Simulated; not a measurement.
# Vibrations of species on Al(111)

Aim: bond lengths and vibrational modes of species bound on Al(111).

Method: DFT PBE, scalar-relativistic, plane waves, PAW; PAW set soft_1.

## Step 1: The bulk crystal behind the slab

It takes space group Fm-3m (No. 225, cubic). The conventional cell has a = 4.040 Å, b = 4.040 Å, c = 4.040 Å, α = 90.00°, β = 90.00°, γ = 90.00°. Nearest to Al lie 12 Al at 2.86 Å.

## Step 2: Relaxation of the host

The host crystal is relaxed at the same level, and its volume sets the scale of the cells that follow.

File input.yaml:

```yaml
crystal:
  lattice:
    - [0.0, 2.02, 2.02]
    - [2.02, 0.0, 2.02]
    - [2.02, 2.02, 0.0]
  atoms:
    - { symbol: Al, position: [0.0, 0.0, 0.0] }
kpoints:
  mp_grid: { grid: [22, 22, 22] }
hamiltonian:
  xc: pbe
  pseudopotentials: { kind: paw, paw: { folder: soft_1 } }
scf:
  occupations: { method: methfessel_paxton, width: 0.15 }
output:
  forces: true
  stress: true
  eigenvalues: true
relax:
  adjacent_minimum: "off"
  f_tol: 0.002
  max_steps: 60
  cell: { stress_tol: 0.02 }
```

The run is started by

```console
$ dft run input.yaml --threads 8 --pin off --max-ram 20480MiB --backend cpu --events-out ev --progress --plain --runs-dir out
```

Numbers of over 12 decimals in the logs are rounded to 6 here.

What it wrote:

```text
The last accepted step is kept in <dir> (removed where the run ends without a failure and the disk answers)
Engine: dft, x86_64-unknown-linux-gnu
Pseudopotentials: kind: paw
Pseudopotential: Al, paw, valence charge 3, recommended cutoff 420 eV (normal), soft_1/Al.paw
Functional definition: PBE
  parameter kappa = 0.804
  parameter beta = 0.066725
  exchange = pbe_x(kappa = kappa, mu = beta*pi^2/3)
[...]
k-point 327: bands = ["6.7322", "7.4873", "7.9762", "9.2070", "22.5996", "23.8902"]
--- Relaxed structure (2 steps of the walk, 2 accepted, 1 SCFs on fresh bases) ---
  F+E_penalty+E_count = -537.50490789 eV   max|allowed force component| = 0.000e0 eV/Å   (the final SCF, on the basis selected at the relaxed cell)
  cell:  # Å, volume = 16.4953 Å³
    - [0, 2.020427, 2.020427]
    - [2.020427, 0, 2.020427]
    - [2.020427, 2.020427, 0]
  atoms:
    - { symbol: Al, position: [0.0, 0.0, 0.0] }
[key lines of the parts left out:]
SCF converged after 2 iterations
Free energy (F): -537.504908 eV
Fermi energy:    7.900573 eV
P = ⅓ Tr σ = -0.0053 GPa (-0.053 kbar)
```

Wall time 2.3 s (8 threads of Intel Xeon at 2.70GHz, shared host); peak memory 0.35 GiB.

Little changed from the start: no atom moved by 0.005 Å and no cell edge by 0.1 %.

Numbers from this step:

```yaml
pressure: -0.005259 GPa
volume_per_atom: 16.50 Å³
gap_on_the_k_mesh: 0 eV
```

The forces vanish by symmetry.

## Step 3: Letting the atoms settle: O at the fcc hollow site, 1 monolayer

The slab carries O at the fcc hollow site, 1 monolayer. Its plane takes the lattice constant of the bulk relaxed at this level. The lowest layers are held, and the other atoms relax. The program lengthens the typed cell of 23.3 Å along the normal to 40.3 Å, as its cut-off of the electrostatics needs, and moves no atom.

System of this step: O at the fcc hollow site, 1 monolayer on Al(111). The cell holds 5 atoms: 4 Al and 1 O. Cell: a = 2.857 Å, b = 2.857 Å, c = 40.294 Å, α = 90.0°, β = 90.0°, γ = 60.0°. It derives from Al. Vacuum lies along c.

File input.yaml:

```yaml
crystal:
  lattice:
    - [2.8573139551, 0.0, 0.0]
    - [1.4286619786, 2.4745030397, 0.0]
    - [0.0, 0.0, 23.250174427]
  atoms:
    - { symbol: Al, position: [0.0, 0.0, 0.322646] }
    - { symbol: Al, position: [0.333333, 0.333333, 0.422989] }
    - { symbol: Al, position: [0.666667, 0.666667, 0.523332] }
    - { symbol: Al, position: [0.0, 0.0, 0.623675] }
    - { symbol: O, position: [0.333333, 0.333333, 0.677354] }
  periodic: [true, true, false]
kpoints:
  mp_grid: { grid: [12, 12, 1] }
hamiltonian:
  xc: pbe
  pseudopotentials: { kind: paw, paw: { folder: soft_1 } }
scf:
  occupations: { method: methfessel_paxton, width: 0.15 }
output:
  forces: true
  eigenvalues: true
relax:
  adjacent_minimum: "off"
  f_tol: 0.003
  max_steps: 120
  constraints: [{ sites: [0, 1] }]
```

What it wrote:

```text
Warning: crystal.periodic: the lattice vector that does not repeat stood 0.000° off the slab's normal, 23.250 Å along it as the deck builds it. The run solves the slab on a vector along the normal, 40.294 Å long, with every atom where it was (on the deck's vector they left 15.00 Å outside them, and the widest stretch free of ions among them is 2.33 Å). A fractional position that the run reports is one of the run's ce [...]
Warning: the atoms were moved onto the symmetric positions of the space group found under crystal.symmetry.tolerance 1.0e-5 (fractional; no operation is sought that the atoms, as they stand in a round, miss by more than twice it, and no atom is moved by as much as it), and the run uses the moved positions. Before a round's move an operation carried an atom to 3.43e-6 Å from where it should land, the largest such dist [...]
[...]
crystal.periodic: the lattice vector that does not repeat stood 0.000° off the slab's normal, 23.250 Å along it as the deck builds it. The run solves the slab on a vector along the normal, 40.294 Å long, with every atom where it was (on the deck's vector they left 15.00 Å outside them, and the widest stretch free of ions among them is 2.33 Å). A fractional position that the run reports is one of the run's cell, which [...]
[...]
Crystal: 5 atoms, lattice volume = 284.896 Å³
Basis set: ecut = 420 eV, 5583 PW (Γ), exchange–correlation on 40×40×540 points (8 copies of the dense FFT grid, shifted against one another)
Bands: 14, of which v1, the nominal top of the filled ones, is band 9 counted from 1 (8 counted from 0)
Symmetry: 6 space group operations
[...]
k-points: 19 of 144 (time reversal used)
[...]
SCF iter   1: F=—  HF=-2719.437587 eV  |F-HF|=—  |Δ(HF+E_count)|=         —  Δρ=4.60e-2  dr2=3.25e1  ethr=3.10e-3  ⟨swp⟩=12.4  Hψ=2819  notcnv=0
[...]
SCF iter  12: F=-2717.070304 eV  HF=-2717.070304 eV  |F-HF|=1.95e-8  |Δ(HF+E_count)|=   4.40e-9  S|Δr|=    0.00e0  Δρ=5.22e-7  dr2=2.37e-9  ethr=1.25e-9  ⟨swp⟩=5.6  Hψ=1026  notcnv=0
SCF 1 converged in 12 iterations: F = -2717.070304 eV  dr2 = 2.37e-9
[...]
relax step   1: F+E_penalty+E_count = -2717.07030400 eV  Δ(F+E_penalty+E_count) = +0.000e0 eV  max|allowed force component| = 6.062e0 eV/Å  Δτ_max = 0.0000 Å  (12 SCF iters, dr2 threshold 2.25e-7 eV, accepted)
[...]
SCF iter   1: F=—  HF=-2718.624109 eV  |F-HF|=—  |Δ(HF+E_count)|=         —  Δρ=1.27e-2  dr2=7.94e-1  ethr=3.10e-3  ⟨swp⟩=6.7  Hψ=1545  notcnv=0  defer=8
[...]
SCF iter   5: F=-2718.487572 eV  HF=-2718.487580 eV  |F-HF|=7.97e-6  |Δ(HF+E_count)|=   3.26e-5  S|Δr|=    0.00e0  Δρ=4.59e-5  dr2=1.64e-5  ethr=5.56e-7  ⟨swp⟩=13.9  Hψ=2321  notcnv=0
SCF 2 converged in 5 iterations: F = -2718.487572 eV  dr2 = 1.64e-5
[...]
relax step   2: F+E_penalty+E_count = -2718.48757157 eV  Δ(F+E_penalty+E_count) = -1.417e0 eV  max|allowed force component| = 3.363e0 eV/Å  Δτ_max = 0.1937 Å  (5 SCF iters, dr2 threshold 1.00e-4 eV, accepted)
SCF iter   1: F=—  HF=-2719.097930 eV  |F-HF|=—  |Δ(HF+E_count)|=         —  Δρ=1.10e-2  dr2=1.19e0  ethr=3.10e-3  ⟨swp⟩=6.1  Hψ=1461  notcnv=0  defer=10
[...]
SCF iter   5: F=-2718.876565 eV  HF=-2718.876561 eV  |F-HF|=3.19e-6  |Δ(HF+E_count)|=   4.09e-5  S|Δr|=    0.00e0  Δρ=6.76e-5  dr2=1.48e-5  ethr=5.56e-7  ⟨swp⟩=17.7  Hψ=2504  notcnv=0
SCF 3 converged in 5 iterations: F = -2718.876565 eV  dr2 = 1.48e-5
[...]
relax step   3: F+E_penalty+E_count = -2718.87656451 eV  Δ(F+E_penalty+E_count) = -3.890e-1 eV  max|allowed force component| = 6.418e-1 eV/Å  Δτ_max = 0.1951 Å  (5 SCF iters, dr2 threshold 1.00e-4 eV, accepted)
[...]
relax step   4: F+E_penalty+E_count = -2718.89297288 eV  Δ(F+E_penalty+E_count) = -1.641e-2 eV  max|allowed force component| = 1.283e-1 eV/Å  Δτ_max = 0.1967 Å  (6 SCF iters, dr2 threshold 2.57e-5 eV, accepted)
[...]
relax step   5: F+E_penalty+E_count = -2718.89458941 eV  Δ(F+E_penalty+E_count) = -1.617e-3 eV  max|allowed force component| = 7.776e-2 eV/Å  Δτ_max = 0.0379 Å  (7 SCF iters, dr2 threshold 1.03e-6 eV, accepted)
[...]
relax step   6: F+E_penalty+E_count = -2718.89522090 eV  Δ(F+E_penalty+E_count) = -6.315e-4 eV  max|allowed force component| = 1.167e-2 eV/Å  Δτ_max = 0.0151 Å  (8 SCF iters, dr2 threshold 3.78e-7 eV, accepted)
[...]
relax step   7: F+E_penalty+E_count = -2718.89531343 eV  Δ(F+E_penalty+E_count) = -9.252e-5 eV  max|allowed force component| = 2.323e-3 eV/Å  Δτ_max = 0.0112 Å  (8 SCF iters, accepted)
SCF iter   1: F=—  HF=-2718.895477 eV  |F-HF|=—  |Δ(HF+E_count)|=         —  Δρ=3.62e-4  dr2=7.06e-4  ethr=4.07e-5  ⟨swp⟩=2.0  Hψ=772  notcnv=0  defer=2
[...]
SCF iter   9: F=-2718.895331 eV  HF=-2718.895331 eV  |F-HF|=1.51e-9  |Δ(HF+E_count)|=   3.19e-9  S|Δr|=    0.00e0  Δρ=4.61e-8  dr2=2.03e-11  ethr=3.29e-12  ⟨swp⟩=3.1  Hψ=869  notcnv=0
SCF 8 converged in 9 iterations: F = -2718.895331 eV  dr2 = 2.03e-11
relax step   8: F+E_penalty+E_count = -2718.89533075 eV  Δ(F+E_penalty+E_count) = -1.732e-5 eV  max|allowed force component| = 5.776e-4 eV/Å  Δτ_max = 0.0080 Å  (9 SCF iters, accepted)
SCF converged after 9 iterations
[...]
Free energy (F): -2718.895331 eV
[...]
Internal energy: -2718.893500 eV  (E = F + TS)
E sigma→0 (E₀):  -2718.894873 eV
Entropy (-TS):   -0.001830 eV (-0.366 meV/atom)
Fermi energy:    -4.464860 eV
[...]
--- Forces (eV/Å), atoms counted from 1 ---
  atom   1  Al    -0.00000000     0.00000000    -0.14957525
  atom   2  Al     0.00000000     0.00000000     0.15022083
  atom   3  Al    -0.00000000     0.00000000    -0.00041181
  atom   4  Al     0.00000000     0.00000000    -0.00057759
  atom   5  O     -0.00000000    -0.00000000     0.00034297
  max |Σ_I F_I| component: 8.53e-7 eV/Å
--- Band table (eV; the first three rows and the last of 19) ---
  k-point 0: bands = [... 5 lower, -9.2623, -9.2623, -8.0446, -5.0989, -2.2879 (-2.2879°), -0.7568 (-0.7611°), -0.1090, 0.3087, ... 1 higher]
  k-point 1: bands = [... 5 lower, -9.6173, -9.3164, -7.8896, -4.9204, -2.0823 (-2.0823°), -0.5643 (-0.5691°), 0.0459, 0.4761, ... 1 higher]
  k-point 2: bands = [... 5 lower, -9.7409, -9.4601, -7.4846, -4.4552, -1.5684 (-1.5684°), -0.0411 (-0.0460°), 0.4474, 0.8493, ... 1 higher]
  k-point 18: bands = [... 5 lower, -7.3905, -7.3055, -6.2955, -6.1949, -5.7885, -4.5728, -3.6361, -3.0262, ... 1 higher]
  ° read free of the cell's end (the report's vacuum.weakly_bound_levels)
--- Relaxed structure (8 steps of the walk, 8 accepted, 0 SCFs on fresh bases) ---
  F+E_penalty+E_count = -2718.89533075 eV   max|allowed force component| = 5.776e-4 eV/Å
  cell:  # Å, volume = 284.8963 Å³
    - [2.857312, -2.8873575636741247e-6, 0.0]
    - [1.428658, 2.474503, 0.0]
    - [0.0, 0.0, 40.294046]
  atoms:
    - { symbol: Al, position: [2.035408260851263e-17, 3.7007398861132416e-18, 0.186171] }
    - { symbol: Al, position: [0.333333, 0.333333, 0.244070] }
    - { symbol: Al, position: [0.666667, 0.666667, 0.301204] }
    - { symbol: Al, position: [2.072371073787259e-17, 3.70074031741134e-18, 0.360577] }
    - { symbol: O, position: [0.333333, 0.333333, 0.378544] }
```

Run time: 18 s. Hardware: 8 threads; peak memory 0.69 GiB.

Step by step:

| step | energy less that of the first step (eV) | largest force component (eV/Å) |
| --- | --- | --- |
| 1 | 0.0000 | 6.0619 |
| 2 | -1.4173 | 3.3632 |
| 3 | -1.8063 | 0.6418 |
| 4 | -1.8227 | 0.1283 |
| 5 | -1.8243 | 0.0778 |
| 6 | -1.8249 | 0.0117 |
| 7 | -1.8250 | 0.0023 |
| 8 | -1.8250 | 0.0006 |

Forces are held to the 6 operations that the run works with; a distortion that breaks them can't arise in this run.

The atoms that moved most (Å):

| atom | dx | dy | dz | length |
| --- | --- | --- | --- | --- |
| O5 | 0.000 | 0.000 | -0.496 | 0.496 |
| Al3 | 0.000 | 0.000 | -0.031 | 0.031 |
| Al4 | 0.000 | 0.000 | 0.029 | 0.029 |

Final coordinates:

```xyz
5
Lattice="2.8573 0.0000 0.0000 1.4287 2.4745 0.0000 0.0000 0.0000 40.2940" Properties=species:S:1:pos:R:3
Al    0.0000    0.0000    7.5016
Al    1.4287    0.8248    9.8346
Al    2.8573    1.6497   12.1367
Al    0.0000    0.0000   14.5291
O     1.4287    0.8248   15.2531
```

The largest force component left on a free atom is 0.58 meV/Å.

## Step 4: Force constants among chosen sites: O at the fcc hollow site, 1 monolayer

Only 2 sites are displaced (1 Al and 1 O), with their periodic images, and all others stay at rest. This gives the modes that are localised on these sites for less work than the whole matrix.

input.yaml, the sections that differ from step 3:

```yaml
crystal:
  lattice:
    - [2.8573119736, -2.8874e-06, 0.0]
    - [1.4286584873, 2.474503312, 0.0]
    - [0.0, 0.0, 40.2940457413]
  atoms:
    - { symbol: Al, position: [0.0, 0.0, 0.186170826] }
    - { symbol: Al, position: [0.3333333333, 0.3333333333, 0.2440700071] }
    - { symbol: Al, position: [0.6666666667, 0.6666666667, 0.3012036686] }
    - { symbol: Al, position: [0.0, 0.0, 0.36057663] }
    - { symbol: O, position: [0.3333333333, 0.3333333333, 0.3785441729] }
  periodic: [true, true, false]
output:
  eigenvalues: true
phonons:
  method: fd
  supercell: [1, 1, 1]
  displaced_sites: [3, 4]
  rigid_motions: translations
# kpoints, hamiltonian, scf: as in step 3
# relax: removed
```

What it wrote:

```text
[...]
Crystal: 5 atoms, lattice volume = 284.896 Å³
Basis set: ecut = 420 eV, 5583 PW (Γ), exchange–correlation on 40×40×540 points (8 copies of the dense FFT grid, shifted against one another)
Bands: 14, of which v1, the nominal top of the filled ones, is band 9 counted from 1 (8 counted from 0)
Symmetry: 6 space group operations
k-points: 19 of 144 (time reversal used)
[...]
SCF iter   1: F=—  HF=-2720.998874 eV  |F-HF|=—  |Δ(HF+E_count)|=         —  Δρ=4.81e-2  dr2=1.35e1  ethr=3.10e-3  ⟨swp⟩=12.6  Hψ=2863  notcnv=0
[...]
SCF iter  13: F=-2718.895331 eV  HF=-2718.895331 eV  |F-HF|=1.04e-10  |Δ(HF+E_count)|=  6.98e-10  S|Δr|=    0.00e0  Δρ=2.67e-8  dr2=9.48e-12  ethr=1.00e-12  ⟨swp⟩=6.7  Hψ=1216  notcnv=0
SCF 1 converged in 13 iterations: F = -2718.895331 eV  dr2 = 9.48e-12
[...]
Symmetry: 2 space group operations
k-points: 43 of 144 (time reversal used)
[...]
SCF iter   8: F=-2718.895280 eV  HF=-2718.895280 eV  |F-HF|=5.78e-11  |Δ(HF+E_count)|=   1.17e-9  S|Δr|=    0.00e0  Δρ=1.94e-8  dr2=3.76e-12  ethr=1.00e-12  ⟨swp⟩=9.0  Hψ=3772  notcnv=0
SCF 2 converged in 8 iterations: F = -2718.895280 eV  dr2 = 3.76e-12
[...]
SCF iter   7: F=-2718.895282 eV  HF=-2718.895282 eV  |F-HF|=9.09e-12  |Δ(HF+E_count)|=  2.27e-12  S|Δr|=    0.00e0  Δρ=1.71e-8  dr2=1.07e-12  ethr=1.00e-12  ⟨swp⟩=7.2  Hψ=3663  notcnv=0
SCF 3 converged in 7 iterations: F = -2718.895282 eV  dr2 = 1.07e-12
[...]
SCF iter   8: F=-2718.895283 eV  HF=-2718.895283 eV  |F-HF|=3.96e-11  |Δ(HF+E_count)|=  2.66e-10  S|Δr|=    0.00e0  Δρ=2.16e-8  dr2=3.35e-12  ethr=1.00e-12  ⟨swp⟩=8.0  Hψ=3858  notcnv=0
SCF 4 converged in 8 iterations: F = -2718.895283 eV  dr2 = 3.35e-12
[...]
SCF iter   7: F=-2718.895282 eV  HF=-2718.895282 eV  |F-HF|=1.36e-11  |Δ(HF+E_count)|=  1.82e-12  S|Δr|=    0.00e0  Δρ=1.83e-8  dr2=2.94e-12  ethr=1.00e-12  ⟨swp⟩=7.2  Hψ=3791  notcnv=0
SCF 5 converged in 7 iterations: F = -2718.895282 eV  dr2 = 2.94e-12
SCF converged after 13 iterations
[...]
Free energy (F): -2718.895331 eV
[...]
Internal energy: -2718.893500 eV  (E = F + TS)
E sigma→0 (E₀):  -2718.894873 eV
Entropy (-TS):   -0.001830 eV (-0.366 meV/atom)
Fermi energy:    -4.464864 eV
[...]
--- Forces (eV/Å), atoms counted from 1 ---
  atom   1  Al    -0.00000000     0.00000000    -0.14957420
  atom   2  Al    -0.00000000     0.00000000     0.15021987
  atom   3  Al     0.00000000     0.00000000    -0.00041089
  atom   4  Al    -0.00000000     0.00000000    -0.00058004
  atom   5  O      0.00000000    -0.00000000     0.00034495
  max |Σ_I F_I| component: 3.07e-7 eV/Å
--- Band table (eV; the first three rows and the last of 19) ---
  k-point 0: bands = [... 5 lower, -9.2623, -9.2623, -8.0446, -5.0989, -2.2879 (-2.2879°), -0.7568 (-0.7611°), -0.1092, 0.3083, ... 1 higher]
  k-point 1: bands = [... 5 lower, -9.6173, -9.3164, -7.8896, -4.9204, -2.0823 (-2.0823°), -0.5643 (-0.5691°), 0.0457, 0.4757, ... 1 higher]
  k-point 2: bands = [... 5 lower, -9.7409, -9.4602, -7.4846, -4.4552, -1.5684 (-1.5684°), -0.0412 (-0.0461°), 0.4472, 0.8491, ... 1 higher]
  k-point 18: bands = [... 5 lower, -7.3905, -7.3055, -6.2955, -6.1949, -5.7885, -4.5728, -3.6361, -3.0262, ... 1 higher]
  ° read free of the cell's end (the report's vacuum.weakly_bound_levels)
--- Phonons: 4 displaced members + reference (amplitude 0.0025 Å, Σ member SCF iterations 30) ---
  symmetry images taken by strict's conditions (phonons.symmetry_images: auto; settled by no image being taken that strict refuses)
  force constants formed among 2 of 5 sites (Al 3, O 4); the other 3 at rest. The modes move the named sites alone.
  the frequencies, the zero-point energy and the sums are of the block with the acoustic sum rule laid on its rows. Row sums over every site: 4.9e-4 eV/Å² at the most
  transpose residual: 5.9e-4 eV/Å²
  largest component of a force at the reference: 5.8e-4 eV/Å on a named site, 1.5e-1 eV/Å on a site at rest
  frequencies among the named sites at Γ of the cell (cm⁻¹): 56.26 56.26 135.86 640.93 640.93 653.81
  unstable modes among the named sites: 0
  frequencies as built, with no sum rule (cm⁻¹): 56.25 56.25 135.84 640.93 640.93 653.81
  zero-point energy: 0.135394 eV/cell   skipped modes (ω ≤ 0): 0
  not written: the harmonic force-constant file, the file of eigenvectors (these modes' are written with the force constants), the density of states and the dispersion, which are of every site
```

Elapsed: 17 s, on 8 threads; peak memory 0.72 GiB; 1.7 min of CPU time.

Reading the cycles: dr2 is the Hartree energy of the density residual (eV), the measure of convergence; HF is the Harris–Foulkes estimate of the energy, which meets the free energy F at convergence.

The other atoms of the cell are at rest; shares are of the kinetic energy, a minus sign marks an imaginary mode, and where like sites share a mode the one named is one choice of several. Modes of the displaced sites:

| mode | frequency (cm⁻¹) | share of Al (%) | share of O (%) | site with the largest share | its share (%) |
| --- | --- | --- | --- | --- | --- |
| 1 | 56.3 | 63 | 37 | Al4 | 63 |
| 2 | 56.3 | 63 | 37 | Al4 | 63 |
| 3 | 135.9 | 61 | 39 | Al4 | 61 |
| 4 | 640.9 | 37 | 63 | O5 | 63 |
| 5 | 640.9 | 37 | 63 | O5 | 63 |
| 6 | 653.8 | 39 | 61 | O5 | 61 |

The same force constants with another mass on the added atoms, against the natural mean mass; listed are the real modes with at least half of their motion on these atoms, followed through small steps of mass, less those that pass through avoided crossings, where the squared overlap of new and old mass-weighted patterns is under 0.8. Modes after a change of mass:

| substitution | mode | frequency (cm⁻¹) | after (cm⁻¹) | ratio |
| --- | --- | --- | --- | --- |
| 18O | 4 | 640.9 | 618.1 | 1.037 |
| 18O | 5 | 640.9 | 618.1 | 1.037 |
| 18O | 6 | 653.8 | 631.3 | 1.036 |

The highest mode of the block lies at 653.8 cm⁻¹; the acoustic sum rule moved it by 0.0 cm⁻¹.

(Part 1 of 2 ends here.)

[Logs are printed without paths, hosts, clocks, repeated set-up lines and the standing remarks that a program may print on its own settings, such as how far it seeks lower states.]

[Hosts, paths, dates, database ids (printed as entryN), source tags and the programs' standing remarks are cut or masked in the printed files.]
